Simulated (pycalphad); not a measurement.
**Al-Li-Cu at 377 °C**

Computed with pycalphad from the COST 507 light-alloy database (1999), at 1 atm. These are 1990s assessments: newer ones move some temperatures and phases. Amounts are mole fractions of atoms.

Problem. Which three-phase equilibria does the isothermal section hold for x(Li) up to 0.3 and x(Cu) up to 0.3?

Solution. 
```json
[
 {"three-phase field": "ALCULI_T2 + ALLI + FCC_A1", "corner 1 (Li, Cu in at.%)": "32.0, 11.0", "corner 2 (Li, Cu in at.%)": "46.6, none", "corner 3 (Li, Cu in at.%)": "7.0, 0.03"},
 {"three-phase field": "ALCULI_T1 + ALCULI_TB + FCC_A1", "corner 1 (Li, Cu in at.%)": "25.0, 25.0", "corner 2 (Li, Cu in at.%)": "8.0, 32.0", "corner 3 (Li, Cu in at.%)": "2.1, 0.38"},
 {"three-phase field": "ALCULI_T1 + ALCULI_T2 + FCC_A1", "corner 1 (Li, Cu in at.%)": "25.0, 25.0", "corner 2 (Li, Cu in at.%)": "32.0, 11.0", "corner 3 (Li, Cu in at.%)": "3.9, 0.20"},
 {"three-phase field": "ALCULI_TB + ALCU_THETA + FCC_A1", "corner 1 (Li, Cu in at.%)": "8.0, 32.0", "corner 2 (Li, Cu in at.%)": "none, 32.9", "corner 3 (Li, Cu in at.%)": "0.71, 0.51"},
 {"three-phase field": "ALCULI_R + ALCULI_T1 + ALCULI_T2", "corner 1 (Li, Cu in at.%)": "33.3, 11.7", "corner 2 (Li, Cu in at.%)": "25.0, 25.0", "corner 3 (Li, Cu in at.%)": "32.0, 11.0"},
 {"three-phase field": "ALCULI_R + ALCULI_T1 + ALLI", "corner 1 (Li, Cu in at.%)": "33.3, 11.7", "corner 2 (Li, Cu in at.%)": "25.0, 25.0", "corner 3 (Li, Cu in at.%)": "48.7, none"},
 {"three-phase field": "AL2LI3 + ALCULI_T1 + ALLI", "corner 1 (Li, Cu in at.%)": "60.0, none", "corner 2 (Li, Cu in at.%)": "25.0, 25.0", "corner 3 (Li, Cu in at.%)": "53.7, none"},
 {"three-phase field": "AL2LI3 + ALCULI_T1 + LIQUID", "corner 1 (Li, Cu in at.%)": "60.0, none", "corner 2 (Li, Cu in at.%)": "25.0, 25.0", "corner 3 (Li, Cu in at.%)": "88.4, 0.03"},
 {"three-phase field": "ALCULI_T1 + GAMMA_D83 + LIQUID", "corner 1 (Li, Cu in at.%)": "25.0, 25.0", "corner 2 (Li, Cu in at.%)": "none, 67.6", "corner 3 (Li, Cu in at.%)": "91.9, 0.04"},
 {"three-phase field": "ALCULI_T1 + ALCULI_TB + ALCU_ETA", "corner 1 (Li, Cu in at.%)": "25.0, 25.0", "corner 2 (Li, Cu in at.%)": "8.0, 32.0", "corner 3 (Li, Cu in at.%)": "none, 50.2"},
 {"three-phase field": "ALCULI_T1 + ALCU_DELTA + GAMMA_D83", "corner 1 (Li, Cu in at.%)": "25.0, 25.0", "corner 2 (Li, Cu in at.%)": "none, 60.0", "corner 3 (Li, Cu in at.%)": "none, 65.3"},
 {"three-phase field": "ALCULI_T1 + ALCU_DELTA + ALCU_ZETA", "corner 1 (Li, Cu in at.%)": "25.0, 25.0", "corner 2 (Li, Cu in at.%)": "none, 60.0", "corner 3 (Li, Cu in at.%)": "none, 55.0"},
 {"three-phase field": "ALCULI_T1 + ALCU_ETA + ALCU_ZETA", "corner 1 (Li, Cu in at.%)": "25.0, 25.0", "corner 2 (Li, Cu in at.%)": "none, 50.2", "corner 3 (Li, Cu in at.%)": "none, 55.0"}
]
```
Found on a grid of 20 by 20 compositions; narrower fields can be missed.

Database names, with the compositions (at.%) that they take in these runs: ALLI: Li 47-54 Al 46-53; ALCULI_T2: Al 57 Li 32 Cu 11; ALCULI_T1: Al 50 Li 25 Cu 25; ALCULI_TB: Al 60 Cu 32 Li 8; ALCU_THETA: Al 67 Cu 33; GAMMA_D83: Cu 65-68 Al 32-35; ALCU_ZETA: Cu 55 Al 45; ALCU_DELTA: Cu 60 Al 40; ALCULI_R: Al 55 Li 33 Cu 12; AL2LI3: Li 60 Al 40; ALCU_ETA: Al 50 Cu 50. FCC_A1 is fcc. An entry "none" or "no" means that the model of the phase leaves that element out.
